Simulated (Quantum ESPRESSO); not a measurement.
Quadrupole interaction in Rb2NaBiBr6 (changed cell)

```yaml
crystal:
  lattice:
    - [0.00000, 5.72076, 5.89412]
    - [5.72076, 0.00000, 5.89412]
    - [5.72076, 5.72076, 0.00000]
  atoms:
    - { symbol: Rb, position: [0.75000, 0.75000, 0.75000] }
    - { symbol: Rb, position: [0.25000, 0.25000, 0.25000] }
    - { symbol: Na, position: [0.50000, 0.50000, 0.50000] }
    - { symbol: Bi, position: [0.00000, 0.00000, 0.00000] }
    - { symbol: Br, position: [0.75073, 0.24927, 0.24927] }
    - { symbol: Br, position: [0.24927, 0.75073, 0.75073] }
    - { symbol: Br, position: [0.24927, 0.75073, 0.24927] }
    - { symbol: Br, position: [0.75073, 0.24927, 0.75073] }
    - { symbol: Br, position: [0.24458, 0.24458, 0.75542] }
    - { symbol: Br, position: [0.75542, 0.75542, 0.24458] }
```
The cell was made here from a computed Materials Project entry: strained by +2 % along the cube axis and by -1 % across it, atoms relaxed (PBE without dispersion, pw.x of a modified build of Quantum ESPRESSO, symmetry kept). The parent is Rb2NaBiBr6 in Fm-3m; whether this form has been observed was not checked. Stability against distortions was not tested.

Convention: |Vzz| is the largest principal value, η_Q = (Vxx − Vyy)/Vzz, |C_Q| = |eQVzz/h|. Cores are frozen. Against all-electron runs on small test molecules, this scheme's |Vzz| missed by −5 % on Br. Na, Bi had no test against all-electron runs. Spin–orbit coupling is left out, a limit on Bi. Static lattice: thermal averaging is not included.

Quadrupole moments taken as inputs (sizes, barn, from the tables of PySCF and pymatgen): ⁸⁵Rb 0.276, ²³Na 0.104, ²⁰⁹Bi 0.516, ⁷⁹Br 0.313.

Question: What do the calculations give at each independent site (field gradients by PBE PAW (JTH datasets; density from pw.x of Quantum ESPRESSO, gradients reconstructed from it by a script), 30 Ha, k-mesh 4×4×4 through Γ)?

Answer: 
```tsv
site	site symmetry	Vzz (10²¹ V/m²)	η_Q	∣C_Q∣ (MHz)
Rb (atoms 1, 2)	-4m2	under 0.2	–	under 1.3 (⁸⁵Rb)
Na (atom 3)	4/mmm	0.34	0.00	0.86 (²³Na)
Bi (atom 4)	4/mmm	1.67	0.00	20.8 (²⁰⁹Bi)
Br1 (atoms 5, 6, 7, 8)	m2m	21.77	0.05	165 (⁷⁹Br)
Br2 (atoms 9, 10)	4mm	21.72	0.00	164 (⁷⁹Br)
```
